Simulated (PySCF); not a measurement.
PySCF 2.14.0, unrestricted TPSSH/def2-svp, df: CC(O)=C[C]=O, charge 0, multiplicity 2, 11 atoms. The geometry is a generated start, not checked to be a minimum at this level.

```yaml
task: energy
method: tpssh
basis: def2-svp
two_electron_scheme: density fitting
mol.max_memory: 3000 MB
mf.max_cycle: 100
mf.init_guess: minao (default)
mf.DIIS: CDIIS (default)
mf.diis_space: 8 (default)
mf.conv_tol: 1e-09 (default)
mf.grids.level: 3 (default)
basis_functions: 109
grid_points: 133680
```

```xyz
11

C     -1.6264    -0.1984     0.0111
C     -0.1425    -0.2980    -0.0221
O      0.3325    -1.4816    -0.5306
C      0.7036     0.7819     0.2709
C      2.0177     0.8046     0.0865
O      3.1905     0.7539     0.0062
H     -2.0403    -1.1979     0.1240
H     -1.9569     0.4281     0.8368
H     -2.0214     0.2228    -0.9174
H      1.2951    -1.5038    -0.5016
H      0.2479     1.6884     0.6363
```

Charge 0 and multiplicity 2 are set for this test and not shown to be the ground state.

One run each on 2 threads, 1 BLAS thread. Values of level_shift (Hartree) tried: 0 (default), 0.1, 0.3, 1.

**Question.** Predict the course of the Fock builds along this series.

**Answer.** Fewest Fock builds: 0 (default) with 19. The count rises to 35 at 0.3. The run ends without SCF convergence in 100 cycles at 1.

| level_shift (Hartree) | Fock builds | end |
|---|---|---|
| 0 (default) | 19 | same solution |
| 0.1 | 23 | same solution |
| 0.3 | 35 | same solution |
| 1 | 101 | no convergence |
